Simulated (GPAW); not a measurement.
# Mg/Ir(110) in an electric field

How does Mg/Ir(110) screen a perpendicular field?

Method: GPAW, PAW setups; slab in vacuum, relaxation, in the first sound run; inputs show where later runs differ, in GPAW 26.7.0.

**1. Starting point**

The cell holds 6 atoms: 5 Ir and 1 Mg. Its edges and angles: a = 3.840 Å, b = 2.715 Å, c = 22.062 Å, α = 90.0°, β = 90.0°, γ = 90.0°. Vacuum lies along c.

**2. Relaxation**

Forces are removed first; all later runs use this geometry. The lowest 3 atoms are held at bulk positions and keep their forces.

run.py

```python
import json
import numpy as np
from ase import Atoms
from ase.constraints import FixAtoms
from ase.optimize import BFGS
from gpaw import GPAW, PW

slab = Atoms(
    ['Ir', 'Ir', 'Ir', 'Ir', 'Ir', 'Mg'],
    positions=[
        [0.00000, 0.00000, 7.00000],
        [1.92000, 1.35765, 8.35765],
        [0.00000, 0.00000, 9.71529],
        [1.92000, 1.35765, 11.07294],
        [0.00000, 0.00000, 12.43058],
        [0.00000, 1.35765, 15.06199]],
    cell=[[3.84, 0.0, 0.0], [0.0, 2.71529, 0.0], [0.0, 0.0, 22.06199]],
    pbc=[True, True, False])

slab.calc = GPAW(mode=PW(400), xc='PBE', kpts={'size': (8, 12, 1), 'gamma': True},
                 occupations={'name': 'fermi-dirac', 'width': 0.1}, nbands='200%',
                 convergence={'density': 1e-05}, maxiter=200,
                 poissonsolver={'dipolelayer': 'xy'},
                 symmetry={'tolerance': 1e-3, 'extra_ids': [1, 1, 1, 0, 0, 0]}, txt='slab.txt')
result = {}
slab.set_constraint(FixAtoms([0, 1, 2]))
path = []
opt = BFGS(slab, maxstep=0.2)
opt.attach(lambda: path.append((slab.get_potential_energy(), slab.positions.tolist(), slab.get_forces().tolist())))
result['relaxed'] = bool(opt.run(fmax=0.03, steps=40))
result['path'] = path
energy = slab.get_potential_energy()
fermi = slab.calc.get_fermi_level()
v = slab.calc.get_electrostatic_potential().mean((0, 1)) - fermi
n = slab.calc.get_pseudo_density().mean((0, 1))
L = slab.cell[2, 2]
z = np.arange(len(v)) * L / len(v)
low, high = slab.positions[:, 2].min(), slab.positions[:, 2].max()
below, above = np.interp([low - 4.8, high + 4.8], z, v)
slopes = [np.interp(x, z, np.gradient(v, z)) for x in (low - 4.8, high + 4.8)]
eps = np.array([[slab.calc.get_eigenvalues(k, s) for k in range(len(slab.calc.get_ibz_k_points()))]
                for s in range(slab.calc.get_number_of_spins())]) - fermi
top, bottom = eps[eps < 0].max(), eps[eps > 0].min()
dipole = slab.get_dipole_moment()[2]
print(f'energy {energy:.4f} eV, Fermi level {fermi:.4f} eV, dipole {dipole:.5f} e A')
print(f'potential 4.8 A off the faces, from the Fermi level: lower {below:.4f} eV, upper {above:.4f} eV')
print(f'slope of the potential there: lower {slopes[0]:.5f}, upper {slopes[1]:.5f} eV/A')
print(f'nearest levels on the mesh: {top:.4f} and {bottom:.4f} eV')
print('magnetic moment', round(slab.get_magnetic_moment(), 3))
result.update(energy=energy, fermi=fermi, dipole=dipole, below=below, above=above, slopes=slopes, edges=[top, bottom],
              z=z.tolist(), v=v.tolist(), n=n.tolist(), positions=slab.positions.tolist(),
              forces=slab.get_forces(apply_constraint=False).tolist(), moments=slab.get_magnetic_moments().tolist())
json.dump(result, open('result.json', 'w'))
```

The run is started by

```
$ OMP_NUM_THREADS=1 OPENBLAS_NUM_THREADS=1 python run.py
```

The log of the run:

```text
Step          Energy          fmax
BFGS:    0      -44.831510        1.136913
BFGS:    1      -44.862233        0.965348
BFGS:    2      -45.031046        0.595731
BFGS:    3      -45.043149        0.537536
BFGS:    4      -45.060661        0.517855
BFGS:    5      -45.071576        0.346295
BFGS:    6      -45.080219        0.504774
BFGS:    7      -45.086240        0.512750
BFGS:    8      -45.098648        0.382829
BFGS:    9      -45.106508        0.200438
BFGS:   10      -45.109061        0.038521
BFGS:   11      -45.109153        0.003797
energy -44.9727 eV, Fermi level 2.2520 eV, dipole 0.07319 e A
potential 4.8 A off the faces, from the Fermi level: lower 5.0264 eV, upper 3.7565 eV
slope of the potential there: lower -0.00048, upper 0.00258 eV/A
nearest levels on the mesh: -0.0003 and 0.0034 eV
magnetic moment 0.0
```

Elapsed: 55 min, on 1 thread of Intel Xeon Platinum 8488C (Sapphire Rapids), shared host; peak memory 0.42 GiB.

Relaxation path:

```csv
step,energy less that of the first step (eV),largest force (eV/Å)
1,0.0000,1.1369
2,-0.0305,0.9653
3,-0.1993,0.5957
4,-0.2116,0.5375
5,-0.2291,0.5179
6,-0.2397,0.3463
7,-0.2480,0.5048
8,-0.2542,0.5127
9,-0.2678,0.3828
10,-0.2769,0.2004
11,-0.2800,0.0385
12,-0.2800,0.0038
```

The atoms that moved most (Å):

```csv
atom,dx,dy,dz,length
Mg6,0.000,0.000,-0.380,0.380
Ir4,0.000,0.000,0.089,0.089
Ir5,0.000,0.000,-0.025,0.025
```

The relaxed structure:

```
Ir Mg
1.0
     3.84000    0.00000    0.00000
     0.00000    2.71529    0.00000
     0.00000    0.00000   22.06199
Ir Mg
5 1
Cartesian
  0.0000 0.0000 7.0000
  1.9200 1.3576 8.3576
  0.0000 0.0000 9.7153
  1.9200 1.3576 11.1617
  0.0000 0.0000 12.4055
  0.0000 1.3576 14.6821
```

Numbers from this step:

```yaml
dipole_along_the_normal: 0.07319 e·Å
levels_nearest_the_fermi_level_on_the_mesh: -3.00e-4, 0.003388 eV from the Fermi level
upper_work_function: 3.757 eV
lower_work_function: 5.026 eV
```

The electrostatic potential energy of an electron (without an applied field's), less the Fermi level, planar mean oscillates, so the rows of the table below give means over windows of 1.37 Å about each position, cut where the curve ends. Its maxima inside the range that stand out by 2 % of the span (Å: eV): 1.6: 5.03, 7.7: -10.2, 9.0: -10.7, 10.4: -9.04, 11.8: -12.8, 13.6: 1.48. Its minima: 7.0: -17.6, 8.4: -18.8, 9.7: -18.6, 11.1: -19.1, 12.4: -18.2, 14.7: -7.95.

Table of electrostatic potential energy of an electron (without an applied field's), less the Fermi level, planar mean by z; means over each step:

| z (Å) | electrostatic potential energy of an electron (without an applied field's), less the Fermi level, planar mean (eV) |
| --- | --- |
| 0.69 | 4.94 |
| 2.06 | 5.03 |
| 3.43 | 5.02 |
| 4.79 | 4.80 |
| 6.17 | -2.54 |
| 7.54 | -14.1 |
| 8.91 | -14.8 |
| 10.28 | -13.5 |
| 11.65 | -16.0 |
| 13.02 | -6.52 |
| 14.39 | -4.11 |
| 15.76 | 0.291 |
| 17.12 | 3.50 |
| 18.50 | 3.74 |
| 19.86 | 3.76 |
| 21.23 | 3.79 |

The pseudo valence density, planar mean oscillates, so the rows of the table below give means over windows of 1 Å about each position, cut where the curve ends. Its maxima inside the range that stand out by 2 % of the span (Å: e/Å³): 6.9: 1.42, 8.4: 1.49, 9.7: 1.49, 11.1: 1.51, 12.4: 1.47, 14.7: 1.32. Its minima: 7.8: 0.715, 9.0: 0.684, 10.5: 0.626, 11.8: 0.796, 13.9: 0.123.

Table of pseudo valence density, planar mean by z; means over each step:

```csv
z (Å),"pseudo valence density, planar mean (e/Å³)"
3,6.6e-5
4,8.9e-4
5,0.0125
6,0.197
7,1.09
8,1.05
9,0.944
10,1.06
11,1.13
12,1.09
13,0.601
14,0.293
15,0.640
16,0.0348
17,0.00673
18,8.9e-4
19,1.0e-4
```

The relaxation lowered the energy of the cell by 0.280 eV (energies extrapolated to zero smearing; the optimiser's log prints free energies). The largest force left on a free atom is 0.0038 eV/Å.

**3. Plane waves, PBE**

With the geometry fixed, the planar mean of the potential gives the vacuum level on each side.

This step: GPAW, PAW setups; slab in vacuum (GPAW 26.7.0).

Changes to run.py since step 2:

```diff
@@ -3,4 +3,2 @@
 from ase import Atoms
-from ase.constraints import FixAtoms
-from ase.optimize import BFGS
 from gpaw import GPAW, PW
@@ -13,5 +11,5 @@
         [0.00000, 0.00000, 9.71529],
-        [1.92000, 1.35765, 11.07294],
-        [0.00000, 0.00000, 12.43058],
-        [0.00000, 1.35765, 15.06199]],
+        [1.92000, 1.35765, 11.16171],
+        [-0.00000, -0.00000, 12.40551],
+        [-0.00000, 1.35765, 14.68214]],
     cell=[[3.84, 0.0, 0.0], [0.0, 2.71529, 0.0], [0.0, 0.0, 22.06199]],
@@ -23,10 +21,4 @@
                  poissonsolver={'dipolelayer': 'xy'},
-                 symmetry={'tolerance': 1e-3, 'extra_ids': [1, 1, 1, 0, 0, 0]}, txt='slab.txt')
+                 symmetry={'tolerance': 1e-3}, txt='slab.txt')
 result = {}
-slab.set_constraint(FixAtoms([0, 1, 2]))
-path = []
-opt = BFGS(slab, maxstep=0.2)
-opt.attach(lambda: path.append((slab.get_potential_energy(), slab.positions.tolist(), slab.get_forces().tolist())))
-result['relaxed'] = bool(opt.run(fmax=0.03, steps=40))
-result['path'] = path
 energy = slab.get_potential_energy()
```

The log of the run:

```text
energy -44.9727 eV, Fermi level 2.2522 eV, dipole 0.07317 e A
potential 4.8 A off the faces, from the Fermi level: lower 5.0264 eV, upper 3.7560 eV
slope of the potential there: lower -0.00048, upper 0.00257 eV/A
nearest levels on the mesh: -0.0002 and 0.0033 eV
magnetic moment 0.0
```

Elapsed: 5.9 min, on 1 thread; peak memory 0.42 GiB.

This step gave:

- dipole along the normal: 0.07317 e·Å
- levels nearest the Fermi level on the mesh: -2.44e-4, 0.003267 eV from the Fermi level
- upper work function: 3.756 eV

The electrostatic potential energy of an electron (without an applied field's), less the Fermi level, planar mean oscillates, so the rows of the table below give means over windows of 1.37 Å about each position, cut where the curve ends. Its maxima inside the range that stand out by 2 % of the span (Å: eV): 1.6: 5.03, 7.7: -10.2, 9.0: -10.7, 10.4: -9.04, 11.8: -12.8, 13.6: 1.48. Its minima: 7.0: -17.6, 8.4: -18.8, 9.7: -18.6, 11.1: -19.1, 12.4: -18.2, 14.7: -7.95.

Electrostatic potential energy of an electron (without an applied field's), less the Fermi level, planar mean against z; means over each step:

| z (Å) | electrostatic potential energy of an electron (without an applied field's), less the Fermi level, planar mean (eV) |
| --- | --- |
| 0.69 | 4.94 |
| 2.06 | 5.03 |
| 3.43 | 5.02 |
| 4.79 | 4.80 |
| 6.17 | -2.54 |
| 7.54 | -14.1 |
| 8.91 | -14.8 |
| 10.28 | -13.5 |
| 11.65 | -16.0 |
| 13.02 | -6.52 |
| 14.39 | -4.11 |
| 15.76 | 0.290 |
| 17.12 | 3.50 |
| 18.50 | 3.74 |
| 19.86 | 3.76 |
| 21.23 | 3.79 |

The pseudo valence density, planar mean oscillates, so the rows of the table below give means over windows of 1 Å about each position, cut where the curve ends. Its maxima inside the range that stand out by 2 % of the span (Å: e/Å³): 6.9: 1.42, 8.4: 1.49, 9.7: 1.49, 11.1: 1.51, 12.4: 1.47, 14.7: 1.32. Its minima: 7.8: 0.715, 9.0: 0.684, 10.5: 0.626, 11.8: 0.796, 13.9: 0.123.

The pseudo valence density, planar mean by z; means over each step:

```
z (Å)  pseudo valence density, planar mean (e/Å³)
    3                                      6.6e-5
    4                                      8.9e-4
    5                                      0.0125
    6                                       0.197
    7                                        1.09
    8                                        1.05
    9                                       0.944
   10                                        1.06
   11                                        1.13
   12                                        1.09
   13                                       0.601
   14                                       0.293
   15                                       0.640
   16                                      0.0348
   17                                     0.00673
   18                                      8.9e-4
   19                                      1.0e-4
```

Force by atom:

```csv
atom,x (eV/Å),y (eV/Å),z (eV/Å),size
Ir1,0.00,0.00,1.30,1.30
Ir2,0.00,0.00,-0.97,0.97
Ir3,0.00,0.00,-0.34,0.34
Ir4,0.00,0.00,0.00,0.00
Ir5,0.00,0.00,0.00,0.00
Mg6,0.00,0.00,0.00,0.00
```

The potential is flat to 0.003 eV/Å where it is read, so the vacuum is wide enough.

**4. In a field**

A uniform field along the normal polarises the slab; the atoms stay fixed, so this is the electronic response alone.

Changes to run.py since step 3:

```diff
@@ -4,2 +4,3 @@
 from gpaw import GPAW, PW
+from gpaw.external import ConstantElectricField
 
@@ -21,2 +22,3 @@
                  poissonsolver={'dipolelayer': 'xy'},
+                 external=ConstantElectricField(-0.2, [0, 0, 1]),
                  symmetry={'tolerance': 1e-3}, txt='slab.txt')
```

The log of the run:

```text
energy -44.9710 eV, Fermi level 2.2444 eV, dipole -0.05737 e A
potential 4.8 A off the faces, from the Fermi level: lower 3.9096 eV, upper 4.9037 eV
slope of the potential there: lower -0.00036, upper 0.00396 eV/A
nearest levels on the mesh: -0.0092 and 0.0010 eV
magnetic moment 0.0
```

The job ended after 7.9 min (1 thread; peak memory 0.57 GiB).

Numbers from this step:

| Item | Value |
| --- | --- |
| dipole along the normal | -0.05737 e·Å |
| levels nearest the Fermi level on the mesh | -0.009242, 9.97e-4 eV from the Fermi level |
| potential below the slab, the applied field's own ramp left out | 3.910 eV from the Fermi level |
| potential above the slab, the applied field's own ramp left out | 4.904 eV from the Fermi level |

The electrostatic potential energy of an electron (without an applied field's), less the Fermi level, planar mean oscillates, so the rows of the table below give means over windows of 1.37 Å about each position, cut where the curve ends. Its maxima inside the range that stand out by 2 % of the span (Å: eV): 7.7: -10.8, 9.0: -11.1, 10.4: -9.16, 11.8: -12.6, 13.6: 1.99. Its minima: 7.0: -18.4, 8.4: -19.4, 9.7: -18.9, 11.1: -19.0, 12.4: -17.9, 14.7: -7.21.

The electrostatic potential energy of an electron (without an applied field's), less the Fermi level, planar mean by z; means over each step:

```
z (Å)  electrostatic potential energy of an electron (without an applied field's), less the Fermi level, planar mean (eV)
 0.69                                                                                                                3.98
 2.06                                                                                                                3.91
 3.43                                                                                                                3.90
 4.79                                                                                                                3.70
 6.17                                                                                                               -3.50
 7.54                                                                                                               -14.8
 8.91                                                                                                               -15.2
10.28                                                                                                               -13.7
11.65                                                                                                               -15.9
13.02                                                                                                               -6.12
14.39                                                                                                               -3.44
15.76                                                                                                                1.24
17.12                                                                                                                4.61
18.50                                                                                                                4.89
19.86                                                                                                                4.90
21.23                                                                                                                4.88
```

Force by atom:

```
atom  x (eV/Å)  y (eV/Å)  z (eV/Å)  size
 Ir1      0.00      0.00      1.32  1.32
 Ir2      0.00      0.00     -0.97  0.97
 Ir3      0.00      0.00     -0.36  0.36
 Ir4      0.00      0.00      0.01  0.01
 Ir5      0.00      0.00      0.00  0.00
 Mg6      0.00      0.00      0.01  0.01
```

The dipole is now -0.0574 e Å, against 0.073 in the run without a field.

**5. Field on**

Changes to run.py since step 4:

```diff
@@ -22,3 +22,3 @@
                  poissonsolver={'dipolelayer': 'xy'},
-                 external=ConstantElectricField(-0.2, [0, 0, 1]),
+                 external=ConstantElectricField(-0.1, [0, 0, 1]),
                  symmetry={'tolerance': 1e-3}, txt='slab.txt')
```

The log of the run:

```text
energy -44.9686 eV, Fermi level 2.2490 eV, dipole 0.00797 e A
potential 4.8 A off the faces, from the Fermi level: lower 4.4670 eV, upper 4.3275 eV
slope of the potential there: lower -0.00041, upper 0.00318 eV/A
nearest levels on the mesh: -0.0090 and 0.0004 eV
magnetic moment 0.0
```

Wall time 7.3 min (1 thread); peak memory 0.56 GiB.

Numbers from this step:

```yaml
dipole_along_the_normal: 0.007967 e·Å
levels_nearest_the_fermi_level_on_the_mesh: -0.008991, 3.85e-4 eV from the Fermi level
potential_below_the_slab_the_applied_field_s_own_ramp_left_out: 4.467 eV from the Fermi level
potential_above_the_slab_the_applied_field_s_own_ramp_left_out: 4.328 eV from the Fermi level
```

The electrostatic potential energy of an electron (without an applied field's), less the Fermi level, planar mean oscillates, so the rows of the table below give means over windows of 1.37 Å about each position, cut where the curve ends. Its maxima inside the range that stand out by 2 % of the span (Å: eV): 7.7: -10.5, 9.0: -10.9, 10.4: -9.10, 11.8: -12.7, 13.6: 1.73. Its minima: 7.0: -18.0, 8.4: -19.1, 9.7: -18.8, 11.1: -19.0, 12.4: -18.1, 14.7: -7.58.

Electrostatic potential energy of an electron (without an applied field's), less the Fermi level, planar mean against z; means over each step:

```
z (Å)  electrostatic potential energy of an electron (without an applied field's), less the Fermi level, planar mean (eV)
 0.69                                                                                                                4.46
 2.06                                                                                                                4.47
 3.43                                                                                                                4.46
 4.79                                                                                                                4.25
 6.17                                                                                                               -3.02
 7.54                                                                                                               -14.4
 8.91                                                                                                               -15.0
10.28                                                                                                               -13.6
11.65                                                                                                               -16.0
13.02                                                                                                               -6.32
14.39                                                                                                               -3.77
15.76                                                                                                               0.766
17.12                                                                                                                4.06
18.50                                                                                                                4.31
19.86                                                                                                                4.33
21.23                                                                                                                4.33
```

Force by atom:

| atom | x (eV/Å) | y (eV/Å) | z (eV/Å) | size |
| --- | --- | --- | --- | --- |
| Ir1 | 0.00 | 0.00 | 1.31 | 1.31 |
| Ir2 | 0.00 | 0.00 | -0.97 | 0.97 |
| Ir3 | 0.00 | 0.00 | -0.35 | 0.35 |
| Ir4 | 0.00 | 0.00 | 0.00 | 0.00 |
| Ir5 | 0.00 | 0.00 | 0.00 | 0.00 |
| Mg6 | 0.00 | 0.00 | 0.00 | 0.00 |

The dipole is now 0.00797 e Å, against 0.073 in the run without a field.

**6. Field on**

Changes to run.py since step 5:

```diff
@@ -22,3 +22,3 @@
                  poissonsolver={'dipolelayer': 'xy'},
-                 external=ConstantElectricField(-0.1, [0, 0, 1]),
+                 external=ConstantElectricField(-0.05, [0, 0, 1]),
                  symmetry={'tolerance': 1e-3}, txt='slab.txt')
```

The log of the run:

```text
energy -44.9698 eV, Fermi level 2.2508 eV, dipole 0.04057 e A
potential 4.8 A off the faces, from the Fermi level: lower 4.7465 eV, upper 4.0412 eV
slope of the potential there: lower -0.00044, upper 0.00285 eV/A
nearest levels on the mesh: -0.0089 and 0.0001 eV
magnetic moment 0.0
```

Elapsed: 8.2 min, on 1 thread; peak memory 0.57 GiB.

**7. In a field**

Changes to run.py since step 6:

```diff
@@ -22,3 +22,3 @@
                  poissonsolver={'dipolelayer': 'xy'},
-                 external=ConstantElectricField(-0.05, [0, 0, 1]),
+                 external=ConstantElectricField(0.05, [0, 0, 1]),
                  symmetry={'tolerance': 1e-3}, txt='slab.txt')
```

The log of the run:

```text
energy -44.9772 eV, Fermi level 2.2532 eV, dipole 0.10567 e A
potential 4.8 A off the faces, from the Fermi level: lower 5.3068 eV, upper 3.4719 eV
slope of the potential there: lower -0.00052, upper 0.00232 eV/A
nearest levels on the mesh: -0.0006 and 0.0030 eV
magnetic moment 0.0
```

The job ended after 9.3 min (1 thread; peak memory 0.57 GiB).

(Part 1 of 2 ends here.)

[Logs are printed without paths, hosts, clocks, repeated set-up lines and the standing remarks that a program may print on its own settings, such as how far it seeks lower states.]

[Hosts, paths, dates, database ids (printed as entryN), source tags and the programs' standing remarks are cut or masked in the printed files.]
